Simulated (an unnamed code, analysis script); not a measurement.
# Stoner picture of LaFeO3

Wanted: E(M), the field that holds each moment, and the spin susceptibility of LaFeO3.

Program: the unnamed code. Level of theory: PBE with U = 4.5 eV on Fe d (ortho-atomic projectors), PAW set soft_1. Results are calculated unless marked as measured.

The database entry behind the starting cell is an old determination (1943), so it need not match the best structure at ambient conditions.

## Step 1: Starting point

It takes space group Pm-3m (No. 221, cubic). The conventional cell has a = 3.890 Å, b = 3.890 Å, c = 3.890 Å, α = 90.00°, β = 90.00°, γ = 90.00°. Nearest to La lie 12 O at 2.75 Å. Fe has 6 O at 1.95 Å nearest. Nearest to O lie 2 Fe at 1.95 Å and 4 La at 2.75 Å. Farther neighbours and most contacts between anions are not listed.

## Step 2: Starting state

The work starts on two spin channels, which tell the size of the moments.

input.yaml

```yaml
crystal:
  lattice:
    - [3.89, 0.0, 0.0]
    - [0.0, 3.89, 0.0]
    - [0.0, 0.0, 3.89]
  atoms:
    - { symbol: La, position: [0.0, 0.0, 0.0] }
    - { symbol: Fe, position: [0.5, 0.5, 0.5], spin: 4.0 }
    - { symbol: O, position: [0.5, 0.5, 0.0] }
    - { symbol: O, position: [0.0, 0.5, 0.5] }
    - { symbol: O, position: [0.5, 0.0, 0.5] }
magnetization:
  spin_polarized: true
kpoints:
  mp_grid: { grid: [5, 5, 5] }
hamiltonian:
  xc: pbe
  hubbard:
    projectors: ortho-atomic
    sites: [{ species: Fe, l: d, u_eff: 4.5 }]
  pseudopotentials: { kind: paw, paw: { folder: soft_1 } }
scf:
  occupations: { method: fermi_dirac, width: 0.02 }
  max_iter: 120
  convergence: { dr2_threshold: 1.0e-08 }
output:
  write_density: true
  write_potential: true
  elf: true
  volumetric_format: npy
```

Launch:

```
$ dft run input.yaml --threads 2 --pin off --max-ram 5120MiB --backend cpu --events-out ev --progress --plain --runs-dir out
```

Numbers of over 12 decimals in the logs are rounded to 6 here.

What it wrote:

```text
Engine: dft, aarch64-unknown-linux-gnu
Pseudopotentials: kind: paw
Pseudopotential: La, paw, valence charge 11, recommended cutoff 420 eV (normal), soft_1/La.paw
Pseudopotential: Fe, paw, valence charge 16, recommended cutoff 420 eV (normal), soft_1/Fe.paw
Pseudopotential: O, paw, valence charge 6, recommended cutoff 420 eV (normal), soft_1/O.paw
Functional definition: PBE
  parameter kappa = 0.804
  parameter beta = 0.066725
  exchange = pbe_x(kappa = kappa, mu = beta*pi^2/3)
  correlation = pbe_c(beta = beta)
Crystal: 5 atoms, lattice volume = 58.864 Å³
Basis set: ecut = 420 eV, 1189 PW (Γ)
Bands: 30, of which v1, the nominal top of the filled ones, is band 23 counted from 1 (22 counted from 0)
Symmetry: 48 space group operations
Space group: Pm-3m (ITA 221), of the structure as read, at distance tolerance 3.9e-5 Å
Magnetic group: BNS 221.92 (UNI 1594), of the structure as read, at distance tolerance 3.9e-5 Å
k-points: 10 of 125
Non-local potential: La, projectors of the file, l = 0: 3, l = 1: 2, l = 2: 2, l = 3: 3
Non-local potential: Fe, projectors of the file, l = 0: 3, l = 1: 2, l = 2: 3, l = 3: 1
Non-local potential: O, projectors of the file, l = 0: 2, l = 1: 2, l = 2: 1
PAW form: soft (Blöchl's): semilocal exchange-correlation on the pseudo side does not see the compensation charge
PAW one-centre angular grid: La, 590 points (default); XC on 64 Gauss nodes
PAW one-centre angular grid: Fe, 590 points (default); XC on 64 Gauss nodes
PAW one-centre angular grid: O, 110 points (default); XC on 64 Gauss nodes
Initial density: superposition of atomic densities (chi_scale 0.1, normalization cell, long waves kept (reshape's long-wave potential 0.00 eV rms))
Starting moments: Σ|m| = 4 μB on 1 of 5 sites
Initial wavefunctions: pseudopotential atomic-orbital guess
Functional: x = pbe(κ = 0.804, μ = 0.219515), c = pbe(β = 0.066725)
SCF iter   1: F=—  HF=-12434.685584 eV  |F-HF|=—  |Δ(HF+E_count)|=         —  Δρ=3.78e-2 (↑3.78e-2 ↓3.19e-2)  dr2=1.49e0  dr2_m=2.28e-1  M=4.168 μB ∫|m|=4.192 μB  β_m=1.00  ethr=3.10e-3  ⟨swp⟩=4.4  Hψ=2044  notcnv=0
preconditioner: auto → Resta (q_TF=auto, 2.609 Å⁻¹)  ε∞=9.2  [insulator: Δε(μ)=0.052 eV  Ē_g=10.027 eV  σ=0.020 eV  W_gap=0.51  n_scr=18 (ndim 8)  ℏωp=28.6 eV  f_vac=0.000  D(μ)=3.82/eV (n_scr^D=32)  ε∞_Penn≈9.2]
spin=Collinear: Resta preconditioning applied to the charge; magnetization (m = ρ↑ − ρ↓) channel mixes plain (no charge-response kernel on spin).
SCF iter   2: F=—  HF=-12434.594087 eV  |F-HF|=—  |Δ(HF+E_count)|=   9.15e-2  Δρ=2.89e-2 (↑2.46e-2 ↓2.89e-2)  dr2=4.25e-1  dr2_m=2.78e-1  M=4.707 μB ∫|m|=4.710 μB  β_m=1.00  ethr=3.10e-3  ⟨swp⟩=2.5  Hψ=1025  notcnv=0  defer=24
preconditioner: auto → Kerker (q_TF=auto, 2.609 Å⁻¹)  [metal: Δε(μ)=0.028 eV  Ē_g=10.514 eV  σ=0.020 eV  W_gap=0.33  n_scr=18 (ndim 8)  ℏωp=28.6 eV  f_vac=0.000  D(μ)=5.53/eV (n_scr^D=80)]
spin=Collinear: Kerker preconditioning applied to the charge; magnetization (m = ρ↑ − ρ↓) channel mixes plain (no charge-response kernel on spin).
SCF iter   3: F=—  HF=-12434.668441 eV  |F-HF|=—  |Δ(HF+E_count)|=   7.44e-2  Δρ=1.24e-2 (↑1.17e-2 ↓1.24e-2)  dr2=2.92e-1  dr2_m=4.88e-3  M=4.760 μB ∫|m|=4.765 μB  β_m=1.00  ethr=9.45e-4  ⟨swp⟩=2.0  Hψ=732  notcnv=0  defer=30
SCF iter   4: F=—  HF=-12434.779834 eV  |F-HF|=—  |Δ(HF+E_count)|=   1.11e-1  Δρ=8.62e-3 (↑5.03e-3 ↓8.62e-3)  dr2=6.50e-2  dr2_m=2.83e-3  M=4.760 μB ∫|m|=4.764 μB  β_m=0.30  ethr=6.50e-4  ⟨swp⟩=3.0  Hψ=1330  notcnv=0  defer=31
SCF iter   5: F=—  HF=-12434.829154 eV  |F-HF|=—  |Δ(HF+E_count)|=   4.93e-2  Δρ=2.74e-3 (↑2.22e-3 ↓2.74e-3)  dr2=5.68e-3  dr2_m=1.73e-3  M=4.800 μB ∫|m|=4.806 μB  β_m=1.00  ethr=1.44e-4  ⟨swp⟩=2.7  Hψ=1123  notcnv=0  defer=36
SCF iter   6: F=—  HF=-12434.857169 eV  |F-HF|=—  |Δ(HF+E_count)|=   2.80e-2  Δρ=4.48e-3 (↑3.52e-3 ↓4.48e-3)  dr2=1.11e-2  dr2_m=6.02e-3  M=4.897 μB ∫|m|=4.901 μB  β_m=1.00  ethr=1.26e-5  ⟨swp⟩=2.8  Hψ=1225  notcnv=0  defer=36
SCF iter   7: F=—  HF=-12434.870174 eV  |F-HF|=—  |Δ(HF+E_count)|=   1.30e-2  Δρ=2.36e-3 (↑2.36e-3 ↓2.17e-3)  dr2=2.94e-3  dr2_m=1.78e-3  M=4.948 μB ∫|m|=4.951 μB  β_m=1.00  ethr=1.26e-5  ⟨swp⟩=2.5  Hψ=997  notcnv=0  defer=36
SCF iter   8: F=—  HF=-12434.883568 eV  |F-HF|=—  |Δ(HF+E_count)|=   1.34e-2  Δρ=1.87e-3 (↑9.05e-4 ↓1.87e-3)  dr2=3.48e-3  dr2_m=2.98e-4  M=4.957 μB ∫|m|=4.961 μB  β_m=0.30  ethr=6.53e-6  ⟨swp⟩=2.3  Hψ=1149  notcnv=0  defer=36
Mixer restart at iter 8: flushing history
spin-set hold released at iteration 8 (site moments contracting): the magnetisation degrees of freedom join the quasi-Newton model from the next iteration; the mixer history was flushed
SCF iter   9: F=—  HF=-12434.893511 eV  |F-HF|=—  |Δ(HF+E_count)|=   9.94e-3  Δρ=1.67e-3 (↑1.54e-3 ↓1.67e-3)  dr2=2.81e-4  dr2_m=1.29e-3  M=4.992 μB ∫|m|=4.995 μB  β_m=0.65  ethr=6.53e-6  ⟨swp⟩=2.3  Hψ=1175  notcnv=0  defer=35
SCF iter  10: F=—  HF=-12434.905821 eV  |F-HF|=—  |Δ(HF+E_count)|=   1.23e-2  Δρ=1.23e-3 (↑1.00e-3 ↓1.23e-3)  dr2=3.13e-4  dr2_m=6.25e-4  M=4.999 μB ∫|m|=5.003 μB  β_m=0.82  ethr=6.25e-7  ⟨swp⟩=2.4  Hψ=1192  notcnv=0  defer=35
SCF iter  11: F=—  HF=-12434.908161 eV  |F-HF|=—  |Δ(HF+E_count)|=   2.34e-3  Δρ=5.91e-4 (↑3.60e-4 ↓5.91e-4)  dr2=4.10e-4  dr2_m=4.04e-5  M=5.000 μB ∫|m|=5.004 μB  β_m=0.78  ethr=6.25e-7  ⟨swp⟩=2.2  Hψ=1132  notcnv=0  defer=35
SCF iter  12: F=—  HF=-12434.908393 eV  |F-HF|=—  |Δ(HF+E_count)|=   2.32e-4  Δρ=2.40e-4 (↑2.40e-4 ↓1.76e-4)  dr2=3.81e-5  dr2_m=1.53e-5  M=5.000 μB ∫|m|=5.004 μB  β_m=0.88  ethr=6.25e-7  ⟨swp⟩=2.1  Hψ=1055  notcnv=0  defer=36
SCF iter  13: F=—  HF=-12434.908421 eV  |F-HF|=—  |Δ(HF+E_count)|=   2.78e-5  Δρ=8.52e-5 (↑3.49e-5 ↓8.52e-5)  dr2=8.19e-6  dr2_m=8.62e-7  M=5.000 μB ∫|m|=5.004 μB  β_m=0.94  ethr=8.47e-8  ⟨swp⟩=2.0  Hψ=943  notcnv=0  defer=36
SCF iter  14: F=—  HF=-12434.908420 eV  |F-HF|=—  |Δ(HF+E_count)|=   3.59e-7  Δρ=5.56e-5 (↑2.72e-5 ↓5.56e-5)  dr2=9.33e-7  dr2_m=7.00e-7  M=5.000 μB ∫|m|=5.005 μB  β_m=0.85  ethr=1.82e-8  ⟨swp⟩=2.0  Hψ=884  notcnv=0  defer=36
SCF iter  15: F=—  HF=-12434.908420 eV  |F-HF|=—  |Δ(HF+E_count)|=   6.10e-8  Δρ=1.95e-5 (↑1.95e-5 ↓1.82e-5)  dr2=1.13e-7  dr2_m=1.58e-7  M=5.000 μB ∫|m|=5.005 μB  β_m=0.93  ethr=2.07e-9  ⟨swp⟩=2.0  Hψ=1000  notcnv=0  defer=36
iter 16 met the thresholds in force, and the SCF goes on: an eigenvalue changes by 0.31 meV, over its tolerance of 0.16 meV (output.eigenvalues, Limitations)
SCF iter  16: F=-12434.908420 eV  HF=-12434.908420 eV  |F-HF|=4.18e-11  |Δ(HF+E_count)|=   1.16e-7  Δρ=2.25e-6 (↑1.17e-6 ↓2.25e-6)  dr2=4.85e-9  dr2_m=6.30e-10  M=5.000 μB ∫|m|=5.005 μB  β_m=0.96  ethr=2.22e-11  ⟨swp⟩=6.0  Hψ=2113  notcnv=0
SCF iter  17: F=-12434.908420 eV  HF=-12434.908420 eV  |F-HF|=2.26e-10  |Δ(HF+E_count)|=   1.92e-9  Δρ=5.27e-7 (↑5.27e-7 ↓5.06e-7)  dr2=3.24e-10  dr2_m=6.77e-11  M=5.000 μB ∫|m|=5.005 μB  ethr=1.08e-11  ⟨swp⟩=1.0  Hψ=1502  notcnv=0
SCF 1 converged in 17 iterations: F = -12434.908420 eV  dr2 = 3.24e-10
  greatest PAW one-centre occupation: 1.002 electrons in one spin orbital (limit 2), on the Fe atom at site 1 (counted from 0), in its partial waves of l = 1
SCF converged after 17 iterations
an eigenvalue changed by more than its tolerance at an iteration that met the thresholds in force, so the SCF went on 1 time: the last check found none over its tolerance
Magnetization: 4.9999 μB (25.0000 up, 20.0000 down)
Absolute magnetization: 5.0050 μB (∫|ρ↑−ρ↓|, with the PAW one-centre terms)
Spin contamination: 0.0049 ħ² per cell (⟨S²⟩ above its minimum at these occupations)
Per-site moments (μB) at R_I (Å): [(0.00386748, 1.134641), (3.925304, 0.802313), (0.203288, 0.802313), (0.203288, 0.802313), (0.203288, 0.802313)]
Free energy (F): -12434.908420 eV
Harris-Foulkes:  -12434.908420 eV  (|F-HF|=2.26e-10)
Internal energy: -12434.908408 eV  (E = F + TS)
E sigma→0 (E₀):  -12434.908414 eV
Entropy (-TS):   -0.000012 eV (-0.002 meV/atom)
Fermi energy:    14.267045 eV
--- Per-component energies (eV) ---
  E_band       = -264.809758
  E_kinetic    = 1012.913934
  E_local      = -4080.865258  (includes V_loc(G=0)·N_el)
  E_nonlocal   = 535.515637
  E_hartree    = 1679.525542
  E_xc         = -468.526441
  E_vxc        = -561.563975  (∫ρ·V_xc dr)
  E_hubbard    = 1.574519  (on-site DFT+U / exact-exchange correction)
  E_vhub       = -9.985097  (the Hubbard potential's part of the band-sum identity)
  E_paw        = -7283.537275  (= ΣΔE_a)
  E_vpaw       = -519.877814  (= ΣTr[D̂ρ^β])
  E_aug_tail   = 0.001397  (compensation charges beyond the density's cutoff)
  E_ewald      = -3831.510463
  E_smearing   = -0.000012  (= −TS)
  E_closure    = -0.000000  (closes the sum)
  Σ components = -12434.908420   (vs F -12434.908420, Δ=0.00e0)
--- Band table (eV; the first three rows and the last of 20) ---
  k-point 0 ↑: bands = [... 19 lower, 10.6333, 10.6333, 10.6333, 11.7793, 11.7793, 11.7793, 15.4258, 15.4258, ... 3 higher]
  k-point 1 ↑: bands = [... 19 lower, 10.2051, 10.6650, 10.6650, 11.6434, 11.6625, 11.6625, 15.7797, 15.9204, ... 3 higher]
  k-point 2 ↑: bands = [... 19 lower, 9.6539, 10.9331, 10.9331, 11.3872, 11.3872, 11.8462, 15.9681, 16.1823, ... 3 higher]
  k-point 9 ↓: bands = [... 19 lower, 12.0683, 15.8048, 15.8048, 15.8745, 16.2125, 16.3100, 16.3100, 16.3513, ... 3 higher]
Occupation matrices written to <dir>
```

It took 3 s on 2 threads of Arm Neoverse V1, shared host; peak memory 0.35 GiB; 5.5 s of CPU time.

In the SCF lines HF is the Harris–Foulkes energy and dr2 the Hartree energy of the density residual, in eV; the loop may stop once dr2 is under the threshold and the program's other checks hold. Hψ counts applications of the Hamiltonian.

Spin moment in the atom's sphere by atom:

```csv
atom,spin moment in the atom's sphere (μB)
La1,0.00
Fe2,3.93
O3,0.20
O4,0.20
O5,0.20
```

Tables count atoms from 1; parts of the log count from 0.

The run ends ferromagnetic, with a net moment of 5 μB a cell. With one Fe atom carrying the moment, parallel order of its images is forced by the cell, not found.

Spin density in the ac plane at fractional y = 0.500, with atoms of Fe and O within 0.2 Å of it.

Values in e/Å³, 14 rows by 14 columns, each cell a mean:
```
0.0 0.0 0.0 0.0 0.0 0.1 0.3 0.4 0.2 0.1 0.0 0.0 0.0 0.0
0.0 0.0 0.0 0.0 0.0 0.0 0.1 0.2 0.1 0.0 0.0 0.0 0.0 0.0
0.0 0.0 0.0 0.0 0.0 0.0 0.0 0.0 0.0 0.0 0.0 0.0 0.0 0.0
0.0 0.0 0.0 0.0 0.0 0.1 0.1 0.2 0.1 0.1 0.0 0.0 0.0 0.0
0.1 0.0 0.0 0.0 0.1 0.4 1.0 1.3 0.9 0.3 0.1 0.0 0.0 0.1
0.2 0.2 0.1 0.0 0.2 1.4 3.8 5.2 3.2 0.9 0.1 0.0 0.1 0.2
0.4 0.3 0.1 0.0 0.3 2.3 6.2 8.4 5.2 1.3 0.2 0.0 0.2 0.4
0.3 0.2 0.1 0.0 0.3 1.7 4.6 6.2 3.8 1.0 0.1 0.0 0.1 0.3
0.1 0.1 0.0 0.0 0.2 0.7 1.7 2.3 1.4 0.4 0.1 0.0 0.0 0.1
0.0 0.0 0.0 0.0 0.1 0.2 0.3 0.3 0.2 0.1 0.0 0.0 0.0 0.0
0.0 0.0 0.0 0.0 0.0 0.0 0.0 0.0 0.0 0.0 0.0 0.0 0.0 0.0
0.0 0.0 0.0 0.0 0.0 0.0 0.1 0.1 0.1 0.0 0.0 0.0 0.0 0.0
0.0 0.0 0.0 0.0 0.0 0.1 0.2 0.3 0.2 0.0 0.0 0.0 0.0 0.0
0.0 0.0 0.0 0.0 0.0 0.1 0.3 0.4 0.2 0.1 0.0 0.0 0.0 0.0
```
Columns run along a (3.9 Å), rows up along c (3.9 Å). Atoms in or near the plane, at fractional coordinates: Fe at (0.50, 0.50), O at (0.50, 0.00), O at (0.00, 0.50).

Valence density in the ac plane at fractional y = 0.500, with atoms of Fe and O within 0.2 Å of it. It is the smooth field of the valence electrons, not physical close to the nuclei.

Ten steps, logarithmic in the rise over the least value, from '0' (0 e/Å³) to '9' (29 e/Å³), each cell a mean:
```
00012466542000
00001345421000
00001223211000
21101122210112
43211356521124
65322688752245
76423799862356
65423689852246
54312467631234
22111233211112
11001122210001
00001344321000
00012456531000
00012567642000
```
Columns run along a (3.9 Å), rows up along c (3.9 Å). Atoms in or near the plane, at fractional coordinates: Fe at (0.50, 0.50), O at (0.50, 0.00), O at (0.00, 0.50).

ELF in the ac plane at fractional y = 0.500, with atoms of Fe and O within 0.2 Å of it. It is the smooth field of the valence electrons, not physical close to the nuclei.

Values, 14 rows by 14 columns, each cell a mean:
```
0.03 0.04 0.12 0.41 0.71 0.80 0.67 0.55 0.72 0.80 0.65 0.30 0.07 0.04
0.09 0.07 0.08 0.24 0.55 0.77 0.80 0.79 0.80 0.72 0.46 0.17 0.07 0.07
0.36 0.27 0.13 0.11 0.25 0.44 0.52 0.54 0.51 0.38 0.19 0.10 0.17 0.30
0.70 0.62 0.37 0.15 0.10 0.14 0.18 0.20 0.17 0.13 0.10 0.19 0.46 0.65
0.80 0.79 0.64 0.28 0.12 0.22 0.35 0.40 0.32 0.17 0.13 0.38 0.72 0.80
0.62 0.74 0.76 0.37 0.19 0.41 0.65 0.74 0.60 0.32 0.17 0.51 0.80 0.72
0.35 0.63 0.77 0.39 0.23 0.52 0.80 0.90 0.74 0.40 0.20 0.54 0.79 0.55
0.55 0.71 0.76 0.38 0.20 0.45 0.70 0.80 0.65 0.35 0.18 0.52 0.80 0.67
0.78 0.80 0.70 0.32 0.14 0.28 0.45 0.52 0.41 0.22 0.14 0.44 0.77 0.80
0.75 0.69 0.45 0.18 0.10 0.14 0.20 0.23 0.19 0.12 0.10 0.25 0.55 0.71
0.47 0.37 0.18 0.10 0.18 0.32 0.38 0.39 0.37 0.28 0.15 0.11 0.24 0.41
0.15 0.11 0.08 0.18 0.45 0.70 0.76 0.77 0.76 0.64 0.37 0.13 0.08 0.12
0.04 0.04 0.11 0.37 0.69 0.80 0.71 0.63 0.74 0.79 0.62 0.27 0.07 0.04
0.02 0.04 0.15 0.47 0.75 0.78 0.55 0.35 0.62 0.80 0.70 0.36 0.09 0.03
```
Columns run along a (3.9 Å), rows up along c (3.9 Å). Atoms in or near the plane, at fractional coordinates: Fe at (0.50, 0.50), O at (0.50, 0.00), O at (0.00, 0.50).

## Step 3: Without spin

The state without spin is the zero of E(M).

input.yaml, the sections that differ from step 2:

```yaml
crystal:
  lattice:
    - [3.89, 0.0, 0.0]
    - [0.0, 3.89, 0.0]
    - [0.0, 0.0, 3.89]
  atoms:
    - { symbol: La, position: [0.0, 0.0, 0.0] }
    - { symbol: Fe, position: [0.5, 0.5, 0.5] }
    - { symbol: O, position: [0.5, 0.5, 0.0] }
    - { symbol: O, position: [0.0, 0.5, 0.5] }
    - { symbol: O, position: [0.5, 0.0, 0.5] }
basis:
  ecutwfc: 420.0
# kpoints, hamiltonian, scf: as in step 2
# magnetization: removed
# output: removed
```

Launch:

```
$ dft run input.yaml --threads 1 --pin off --max-ram 2560MiB --backend cpu --events-out ev --progress --plain --runs-dir out
```

What it wrote:

```text
[...]
Crystal: 5 atoms, lattice volume = 58.864 Å³
Basis set: ecut = 420 eV, 1189 PW (Γ)
Bands: 28, of which v1, the nominal top of the filled ones, is band 23 counted from 1 (22 counted from 0)
Symmetry: 48 space group operations
[...]
k-points: 10 of 125
[...]
SCF iter   1: F=—  HF=-12433.248892 eV  |F-HF|=—  |Δ(HF+E_count)|=         —  Δρ=1.93e-1  dr2=2.01e1  ethr=3.10e-3  ⟨swp⟩=4.2  Hψ=973  notcnv=0
[...]
SCF iter  12: F=-12433.340822 eV  HF=-12433.340822 eV  |F-HF|=5.97e-9  |Δ(HF+E_count)|=   9.67e-9  Δρ=3.64e-6  dr2=7.85e-9  ethr=2.22e-11  ⟨swp⟩=3.3  Hψ=768  notcnv=0
SCF 1 converged in 12 iterations: F = -12433.340822 eV  dr2 = 7.85e-9
[...]
SCF converged after 12 iterations
Free energy (F): -12433.340822 eV
[...]
Internal energy: -12433.321182 eV  (E = F + TS)
E sigma→0 (E₀):  -12433.331002 eV
Entropy (-TS):   -0.019640 eV (-3.928 meV/atom)
Fermi energy:    12.297892 eV
[...]
Occupation matrices written to <dir>
```

Elapsed: 1.8 s, on 1 thread; peak memory 0.28 GiB.

The free collinear run lies 1568 meV below it.

[end of part 1 of 2]

[Logs and program files are shortened in this print: banners, set-up blocks, solver, clock and traceback lines can be left out without a mark of their own.]

[Logs are printed without paths, hosts, clocks, repeated set-up lines and the standing remarks that a program may print on its own settings, such as how far it seeks lower states.]

[Hosts, paths, dates, database ids (printed as entryN), source tags and the programs' standing remarks are cut or masked in the printed files.]
